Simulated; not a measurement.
Relaxation of Be2(CH3)4 (start arrangement: three ligands on one centre, atom Be1). Method: PBE-D3(BJ)/def2-TZVP, restricted as run.

Input for the program:
```yaml
crystal:
  periodic: [false, false, false]
  atoms:
    - { symbol: Be, position_ang: [-0.3853, 0.0, -0.3004] }
    - { symbol: Be, position_ang: [-0.3853, 0.0, 1.6196] }
    - { symbol: C, position_ang: [1.231, 0.0, -0.8886] }
    - { symbol: H, position_ang: [1.9243, 0.0, -0.0476] }
    - { symbol: H, position_ang: [1.3972, -0.8898, -1.4958] }
    - { symbol: H, position_ang: [1.3972, 0.8898, -1.4958] }
    - { symbol: C, position_ang: [-1.1934, 1.3997, -0.8886] }
    - { symbol: H, position_ang: [-0.7597, 1.6958, -1.8438] }
    - { symbol: H, position_ang: [-2.2522, 1.1787, -1.0239] }
    - { symbol: H, position_ang: [-1.0813, 2.213, -0.1716] }
    - { symbol: C, position_ang: [-1.1934, -1.3997, -0.8886] }
    - { symbol: H, position_ang: [-0.7597, -1.6958, -1.8438] }
    - { symbol: H, position_ang: [-1.0813, -2.213, -0.1716] }
    - { symbol: H, position_ang: [-2.2522, -1.1787, -1.0239] }
    - { symbol: C, position_ang: [1.1111, 0.0, 2.4796] }
    - { symbol: H, position_ang: [0.9157, 0.0, 3.5524] }
    - { symbol: H, position_ang: [1.6836, -0.8929, 2.2161] }
    - { symbol: H, position_ang: [1.6836, 0.8929, 2.2161] }
basis:
  gaussian: { orbitals: def2-TZVP }
hamiltonian:
  xc: pbe
  dispersion: d3bj
magnetization:
  spin_polarized: false
relax:
  f_tol: 0.004
  max_steps: 150
  escape_saddle: false
```

Output:

```
[...]
integrals: 0.17 GiB planned
1530 factors; their error is unknown
mean field: 1.15 GiB planned
mean field -5140.69170219 eV, -188.9169355695 hartree, gradient 1.9e-5 eV, S^2 0.000000; 0 other end points of the search recorded, 0 dependent functions left out
the calculation of the forces begins
reference -5140.69176813 eV, -188.9169379926 hartree; 22, 22 occupied and 212, 212 virtual orbitals, 1530 factors
relax step  15: F+E_penalty+E_count = -5141.09582426 eV  Δ(F+E_penalty+E_count) = -5.899e-2 eV  max|allowed force component| = 3.830e-1 eV/Å  Δτ_max = 0.1940 Å  (29 SCF iters, accepted)
these checks for a lower state are left out or cut short: starts, cluster_reference, orbital_swaps, neighbouring_geometries, increment
integrals: 0.17 GiB planned
1530 factors; their error is unknown
mean field: 1.15 GiB planned
mean field evaluation 192: about -5140.7434 eV, gradient 1.5e-5 eV
mean field -5140.74335856 eV, -188.9188339061 hartree, gradient 1.5e-5 eV, S^2 0.000000; 0 other end points of the search recorded, 0 dependent functions left out
the calculation of the forces begins
reference -5140.74342514 eV, -188.9188363530 hartree; 22, 22 occupied and 212, 212 virtual orbitals, 1530 factors
relax step  16: F+E_penalty+E_count = -5141.14455717 eV  Δ(F+E_penalty+E_count) = -4.873e-2 eV  max|allowed force component| = 2.707e-1 eV/Å  Δτ_max = 0.1945 Å  (29 SCF iters, accepted)
these checks for a lower state are left out or cut short: starts, cluster_reference, orbital_swaps, neighbouring_geometries, increment
integrals: 0.17 GiB planned
1530 factors; their error is unknown
mean field: 1.14 GiB planned
mean field -5140.78480682 eV, -188.9203571014 hartree, gradient 2.0e-5 eV, S^2 0.000000; 0 other end points of the search recorded, 0 dependent functions left out
the calculation of the forces begins
reference -5140.78487417 eV, -188.9203595766 hartree; 22, 22 occupied and 212, 212 virtual orbitals, 1530 factors
relax step  17: F+E_penalty+E_count = -5141.18427031 eV  Δ(F+E_penalty+E_count) = -3.971e-2 eV  max|allowed force component| = 2.122e-1 eV/Å  Δτ_max = 0.1948 Å  (28 SCF iters, accepted)
these checks for a lower state are left out or cut short: starts, cluster_reference, orbital_swaps, neighbouring_geometries, increment
integrals: 0.17 GiB planned
1530 factors; their error is unknown
mean field: 1.14 GiB planned
mean field -5140.81012684 eV, -188.9212875953 hartree, gradient 2.4e-5 eV, S^2 0.000000; 0 other end points of the search recorded, 0 dependent functions left out
the calculation of the forces begins
reference -5140.81019471 eV, -188.9212900893 hartree; 22, 22 occupied and 212, 212 virtual orbitals, 1530 factors
relax step  18: F+E_penalty+E_count = -5141.20801934 eV  Δ(F+E_penalty+E_count) = -2.375e-2 eV  max|allowed force component| = 2.349e-1 eV/Å  Δτ_max = 0.1933 Å  (28 SCF iters, accepted)
these checks for a lower state are left out or cut short: starts, cluster_reference, orbital_swaps, neighbouring_geometries, increment
integrals: 0.17 GiB planned
1530 factors; their error is unknown
mean field: 1.14 GiB planned
mean field -5140.82228517 eV, -188.9217344056 hartree, gradient 1.9e-5 eV, S^2 0.000000; 0 other end points of the search recorded, 0 dependent functions left out
the calculation of the forces begins
reference -5140.82235359 eV, -188.9217369198 hartree; 22, 22 occupied and 212, 212 virtual orbitals, 1530 factors
relax step  19: F+E_penalty+E_count = -5141.21936454 eV  Δ(F+E_penalty+E_count) = -1.135e-2 eV  max|allowed force component| = 1.998e-1 eV/Å  Δτ_max = 0.1383 Å  (28 SCF iters, accepted)
these checks for a lower state are left out or cut short: starts, cluster_reference, orbital_swaps, neighbouring_geometries, increment
integrals: 0.17 GiB planned
1530 factors; their error is unknown
mean field: 1.14 GiB planned
mean field evaluation 224: about -5140.8274 eV, gradient 1.6e-5 eV
mean field -5140.82735483 eV, -188.9219207121 hartree, gradient 1.6e-5 eV, S^2 0.000000; 0 other end points of the search recorded, 0 dependent functions left out
the calculation of the forces begins
reference -5140.82742354 eV, -188.9219232371 hartree; 22, 22 occupied and 212, 212 virtual orbitals, 1530 factors
relax step  20: F+E_penalty+E_count = -5141.22439758 eV  Δ(F+E_penalty+E_count) = -5.033e-3 eV  max|allowed force component| = 1.115e-1 eV/Å  Δτ_max = 0.0742 Å  (29 SCF iters, accepted)
these checks for a lower state are left out or cut short: starts, cluster_reference, orbital_swaps, neighbouring_geometries, increment
integrals: 0.17 GiB planned
1530 factors; their error is unknown
mean field: 1.14 GiB planned
mean field -5140.82871439 eV, -188.9219706750 hartree, gradient 1.6e-5 eV, S^2 0.000000; 0 other end points of the search recorded, 0 dependent functions left out
the calculation of the forces begins
reference -5140.82878338 eV, -188.9219732102 hartree; 22, 22 occupied and 212, 212 virtual orbitals, 1530 factors
relax step  21: F+E_penalty+E_count = -5141.22602457 eV  Δ(F+E_penalty+E_count) = -1.627e-3 eV  max|allowed force component| = 7.889e-2 eV/Å  Δτ_max = 0.0690 Å  (29 SCF iters, accepted)
these checks for a lower state are left out or cut short: starts, cluster_reference, orbital_swaps, neighbouring_geometries, increment
integrals: 0.17 GiB planned
1530 factors; their error is unknown
mean field: 1.14 GiB planned
mean field -5140.82951101 eV, -188.9219999502 hartree, gradient 1.6e-5 eV, S^2 0.000000; 0 other end points of the search recorded, 0 dependent functions left out
the calculation of the forces begins
reference -5140.82957999 eV, -188.9220024852 hartree; 22, 22 occupied and 212, 212 virtual orbitals, 1530 factors
relax step  22: F+E_penalty+E_count = -5141.22695633 eV  Δ(F+E_penalty+E_count) = -9.318e-4 eV  max|allowed force component| = 2.966e-2 eV/Å  Δτ_max = 0.0135 Å  (31 SCF iters, accepted)
these checks for a lower state are left out or cut short: starts, cluster_reference, orbital_swaps, neighbouring_geometries, increment
integrals: 0.17 GiB planned
1530 factors; their error is unknown
mean field: 1.14 GiB planned
mean field -5140.82966219 eV, -188.9220055061 hartree, gradient 1.6e-5 eV, S^2 0.000000; 0 other end points of the search recorded, 0 dependent functions left out
the calculation of the forces begins
reference -5140.82973117 eV, -188.9220080411 hartree; 22, 22 occupied and 212, 212 virtual orbitals, 1530 factors
relax step  23: F+E_penalty+E_count = -5141.22706310 eV  Δ(F+E_penalty+E_count) = -1.068e-4 eV  max|allowed force component| = 2.842e-3 eV/Å  Δτ_max = 0.0060 Å  (31 SCF iters, accepted)
integrals: 0.17 GiB planned
1530 factors; their error is unknown
mean field: 1.14 GiB planned
mean field evaluation 256: about -5110.0814 eV, gradient 1.2e2 eV
mean field -5140.82966219 eV, -188.9220055061 hartree, gradient 1.6e-5 eV, S^2 0.000000; 1 other end points of the search recorded, 0 dependent functions left out
the calculation of the forces begins
reference -5140.82973117 eV, -188.9220080411 hartree; 22, 22 occupied and 212, 212 virtual orbitals, 1530 factors
Total energy: -5141.22713208 eV, -188.9366122550 hartree
Atom 0 at     0.260682    -0.000000    -0.978748 Å, force    -0.001357     0.000000     0.002134 eV/Å
Atom 1 at    -0.419658     0.000000     0.899205 Å, force    -0.001017     0.000000    -0.002371 eV/Å
Atom 2 at     1.399130     0.000000    -2.252734 Å, force    -0.000869     0.000000    -0.001130 eV/Å
Atom 3 at     2.424867     0.000000    -1.840267 Å, force     0.000796    -0.000000    -0.000087 eV/Å
Atom 4 at     1.340295    -0.886189    -2.906030 Å, force     0.000041     0.000306     0.000794 eV/Å
Atom 5 at     1.340295     0.886189    -2.906031 Å, force     0.000041    -0.000306     0.000794 eV/Å
Atom 6 at    -0.441139     1.500416    -0.172243 Å, force    -0.001396     0.002380    -0.000866 eV/Å
Atom 7 at    -0.771733     1.707588    -1.208948 Å, force     0.001267    -0.000718     0.001334 eV/Å
Atom 8 at    -1.333984     1.716898     0.446992 Å, force     0.000965    -0.000104    -0.000206 eV/Å
Atom 9 at     0.302464     2.267729     0.077748 Å, force    -0.000263    -0.001118    -0.000558 eV/Å
Atom 10 at    -0.441139    -1.500416    -0.172243 Å, force    -0.001396    -0.002380    -0.000866 eV/Å
Atom 11 at    -0.771733    -1.707588    -1.208948 Å, force     0.001267     0.000718     0.001334 eV/Å
Atom 12 at     0.302464    -2.267729     0.077748 Å, force    -0.000263     0.001118    -0.000558 eV/Å
Atom 13 at    -1.333984    -1.716898     0.446992 Å, force     0.000965     0.000104    -0.000206 eV/Å
Atom 14 at    -0.445289    -0.000000     2.606913 Å, force     0.002842     0.000000     0.000646 eV/Å
Atom 15 at    -1.483846     0.000000     2.987487 Å, force    -0.001584     0.000000    -0.000625 eV/Å
Atom 16 at     0.036106    -0.886472     3.051454 Å, force    -0.000020    -0.000314     0.000219 eV/Å
Atom 17 at     0.036106     0.886472     3.051454 Å, force    -0.000020     0.000314     0.000219 eV/Å
Dipole moment:    -0.333453    -0.000000    -0.114641 e Å
```

Vibrations at the relaxed geometry, end of the output:

```
Atom 11 at    -0.771733    -1.707588    -1.208948 Å, force     0.001359     0.000708     0.001348 eV/Å
Atom 12 at     0.302464    -2.267729     0.077748 Å, force    -0.000308     0.001159    -0.000504 eV/Å
Atom 13 at    -1.333984    -1.716898     0.446992 Å, force     0.001031     0.000127    -0.000153 eV/Å
Atom 14 at    -0.445289     0.000000     2.606913 Å, force     0.002875    -0.000000     0.000670 eV/Å
Atom 15 at    -1.483846     0.000000     2.987487 Å, force    -0.001592     0.000000    -0.000635 eV/Å
Atom 16 at     0.036105    -0.886472     3.051454 Å, force     0.000008    -0.000272     0.000265 eV/Å
Atom 17 at     0.036106     0.886472     3.051454 Å, force     0.000008     0.000272     0.000265 eV/Å
Dipole moment:    -0.333457     0.000000    -0.114639 e Å
Vibrations: -35.81 54.35 65.19 166.27 179.97 194.56 209.19 254.42 264.98 370.75 406.62 487.90 494.47 508.00 542.80 578.88 599.79 605.74 632.44 723.20 786.36 834.90 899.78 1038.34 1198.21 1202.10 1223.47 1234.55 1356.80 1372.14 1400.21 1401.90 1402.92 1406.35 1408.47 1419.85 2923.06 2924.12 2937.65 2939.95 2978.65 2980.23 2997.74 2999.28 3018.63 3021.89 3062.45 3063.46 cm⁻¹, zero-point energy 3.891427 eV
```

Outcome: the atoms rearrange to a network that is three-dimensional, 18 bonds (2 Be with 3 neighbours, 2 C with 4 neighbours, 2 C with 5 neighbours); probably a shallow saddle point (36i cm⁻¹; another run reaches a lower structure with the same bonds). Bonds are judged by distance (1.2 times the sum of covalent radii, 1.32 for bridging hydrogen, 1.5 where pieces are held stiffly; atoms across a flat four-ring of two O, N, S or halogen bridges, and doubly bridged s-block atoms, are not joined).
